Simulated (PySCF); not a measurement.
Gas-phase reaction: Al + Cl + 2 H → AlH₂Cl

Computed with PySCF and rigid-rotor harmonic-oscillator thermochemistry at 1 bar. † marks an energy on the PBE0/def2-TZVP geometry and frequencies; other levels use their own. MP2 freezes the core. Open shells (unrestricted): Al (multiplicity 2, electronic degeneracy 6), Cl (multiplicity 2, electronic degeneracy 6), H (multiplicity 2); the rest are closed-shell singlets. Spin-orbit splitting is ignored; it lowers the true energy and changes the entropy of Al, Cl. AlH₂Cl: computed as isolated molecules; such fragments, hydroxides, amides, oligomers or adducts are transient or little studied in the gas. MP2 isn't extrapolated to the basis-set limit; its ΔH°(298 K) is -953.4 kJ in def2-SVP and -995.7 kJ in def2-TZVPP. The harmonic model lacks anharmonicity and excited electronic states, which grow with temperature; levels with a mode under 35 cm⁻¹ are left out.

```csv
level,"ΔE electronic, kJ","ΔH°(298 K), kJ","ΔS°(298 K), J/K","ΔG°(2000 K), kJ"
HF/def2-TZVP†,-817,-792,-309,-134
MP2/def2-TZVPP†,-1021,-996,-309,-338
PBE/def2-SVP,-1008,-984,-309,-327
PBE0/def2-SVP†,-1007,-982,-309,-324
ωB97X-V/def2-TZVP†,-1042,-1017,-309,-359
```
ΔH° is lowest at ωB97X-V/def2-TZVP† and highest at HF/def2-TZVP†. No reference value is set beside these.
